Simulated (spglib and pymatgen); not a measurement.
Simulated powder pattern, Cu Kα, λ = 1.54184 Å (kinematic, ideal powder, no thermal factors, no anomalous dispersion; the 14 strongest lines at most, above 1 %, up to 2θ = 90°):

```tsv
2θ (°)	I/Imax (%)
29.92	38
30.88	100
31.27	40
35.59	44
36.18	24
36.62	62
48.09	24
51.66	17
59.39	23
61.01	14
64.60	11
66.60	14
67.98	8.1
82.21	8.9
```

Task: To which candidate does the pattern belong?
A) EuO, Fm-3m (No. 225), a = b = c = 5.0831 Å, α = β = γ = 90.00°
B) CdO, Fm-3m (No. 225), a = b = c = 4.7220 Å, α = β = γ = 90.00°
C) EuCd2, Imma (No. 74), a = 5.0445 Å, b = 7.7947 Å, c = 8.4247 Å, α = β = γ = 90.00°
D) EuZn, Pm-3m (No. 221), a = b = c = 3.7412 Å, α = β = γ = 90.00°

Result: C, EuCd2, Imma (No. 74), a = 5.0445 Å, b = 7.7947 Å, c = 8.4247 Å, α = β = γ = 90.00°

Other candidates: EuO, DFT-relaxed, Materials Project mp-21394; EuZn, DFT-relaxed, Materials Project mp-1261; CdO, DFT-relaxed, Materials Project mp-1132.

Structure: Materials Project mp-30487, relaxed with DFT. Analysis: spglib and pymatgen, 0.01 Å.
